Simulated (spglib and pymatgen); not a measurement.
ErCu₃Se₂ClO₈ in Pmmn

Space group Pmmn, origin choice 1 (No. 59); a = 6.3462 Å, b = 9.5220 Å, c = 7.0312 Å, α = β = γ = 90.00°

```csv
atom,site,symmetry,x,y,z
Er,2a,mm2,0.0000,0.0000,0.2657
Cu,4c,-1,0.2500,0.2500,0.0000
Cu,2a,mm2,0.0000,0.0000,0.7944
Se,4e,m..,0.0000,0.3115,0.5879
Cl,2b,mm2,0.0000,0.5000,0.1493
O,8g,1,0.2864,0.1605,0.2619
O,4e,m..,0.0000,0.1296,0.5727
O,4e,m..,0.5000,0.3626,0.0012
```

The cell is strained by +2 % along [100]; perpendicular directions and fractional coordinates are kept.

Which space group has the crystal after this change?

Orthorhombic, point group mmm (order 8, from 8), Pearson symbol oP30. Sites in one of the equivalent settings:

Space group Pmmn, origin choice 1 (No. 59); a = 6.4731 Å, b = 9.5220 Å, c = 7.0312 Å, α = β = γ = 90.00°

```
atom  site  symmetry       x       y       z
----  ----  --------  ------  ------  ------
Er      2a       mm2  0.0000  0.0000  0.2657
Cu      4c        -1  0.2500  0.2500  0.0000
Cu      2a       mm2  0.0000  0.0000  0.7944
Se      4e       m..  0.0000  0.3115  0.5879
Cl      2b       mm2  0.0000  0.5000  0.1493
O       8g         1  0.2864  0.1605  0.2619
O       4e       m..  0.0000  0.1296  0.5727
O       4e       m..  0.5000  0.3626  0.0012
```

Structure: Materials Project mp-555517, relaxed with DFT. By spglib and pymatgen, symprec 0.01 Å.
